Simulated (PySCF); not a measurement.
The same groups moved round the core (styrene silyl+vinyl). All species are isolated molecules in the gas phase. One relaxed conformer stands for each flexible species; it need not be the lowest. Strings in code marks are SMILES.

Calculation: PBE-D3(BJ)/def2-TZVP // B3LYP-D3(BJ)/def2-SVP (PySCF). All candidates: neutral, multiplicity 1. Excitations are Tamm–Dancoff values on a coarser integration grid. The basis has no diffuse functions, so Rydberg states are missing or too high.

```
Quantity                Value
-------------------  --------
S1 excitation (TDA)   4.05 eV
T1 excitation (TDA)   2.83 eV
LUMO                 -2.39 eV
```

### Question
Say which member has these values.
(A) `C=C/C=C(\[SiH3])c1ccccc1` (C–C–C–C torsion -178°, Si–C–C–C torsion -142°)
(B) `C=C/C(=C\[SiH3])c1ccccc1` (C–C–C–C torsion -167°, C–C–C–C torsion -127°)
(C) `C=C/C=C\c1cccc([SiH3])c1` (C–C–C–C torsion -175°, C–C–C–C torsion -146°)
(D) `C=C/C([SiH3])=C\c1ccccc1` (C–C–C–Si torsion -18°, C–C–C–C torsion 148°)

### Answer
B, `C=C/C(=C\[SiH3])c1ccccc1` (C–C–C–C torsion -167°, C–C–C–C torsion -127°). The others give `C=C/C=C(\[SiH3])c1ccccc1` (C–C–C–C torsion -178°, Si–C–C–C torsion -142°): 4.03 eV, 2.58 eV, -2.46 eV; `C=C/C=C\c1cccc([SiH3])c1` (C–C–C–C torsion -175°, C–C–C–C torsion -146°): 3.94 eV, 2.66 eV, -2.35 eV; `C=C/C([SiH3])=C\c1ccccc1` (C–C–C–Si torsion -18°, C–C–C–C torsion 148°): 4.15 eV, 2.67 eV, -2.46 eV
